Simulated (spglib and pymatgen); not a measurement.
## Pm$_{2}$Mg: one structure

```cif
data_Mg2Pm4
_chemical_formula_sum 'Pm4 Mg2'
_space_group_name_H-M_alt 'I4/mmm'
_space_group_IT_number 139
_space_group_name_Hall '-I 4 2'
_cell_length_a 3.83142
_cell_length_b 3.83142
_cell_length_c 12.70326
_cell_angle_alpha 90.000
_cell_angle_beta 90.000
_cell_angle_gamma 90.000
loop_
_atom_site_label
_atom_site_type_symbol
_atom_site_symmetry_multiplicity
_atom_site_Wyckoff_symbol
_atom_site_fract_x
_atom_site_fract_y
_atom_site_fract_z
_atom_site_occupancy
Pm1 Pm 4 e 0.00000 0.00000 0.15521 1
Mg1 Mg 2 b 0.00000 0.00000 0.50000 1
```

Which lines does a powder of this crystal give with Fe Kα radiation (λ = 1.93735 Å)?

Simulated powder pattern, Fe Kα, λ = 1.93735 Å (kinematic, ideal powder, no thermal factors, no anomalous dispersion; the 30 strongest lines at most, above 1 %, up to 2θ = 90°):

| 2θ (°) | I/Imax (%) | hkl |
|---|---|---|
| 17.54 | 12 | (002) |
| 30.62 | 38 | (101) |
| 35.52 | 12 | (004) |
| 39.87 | 100 | (103) |
| 41.90 | 46 | (110) |
| 45.75 | 4.9 | (112) |
| 54.45 | 9.4 | (006)+(105) |
| 56.07 | 14 | (114) |
| 60.75 | 16 | (200) |
| 63.76 | 1.9 | (202) |
| 69.56 | 8.2 | (211) |
| 70.99 | 17 | (116) |
| 72.39 | 6.7 | (204) |
| 72.40 | 9.7 | (107) |
| 75.16 | 34 | (213) |
| 85.99 | 11 | (206)+(215) |

Coordinates from mp-977264 of the Materials Project (computed, not measured). (spglib and pymatgen; tolerance 0.01 Å.)
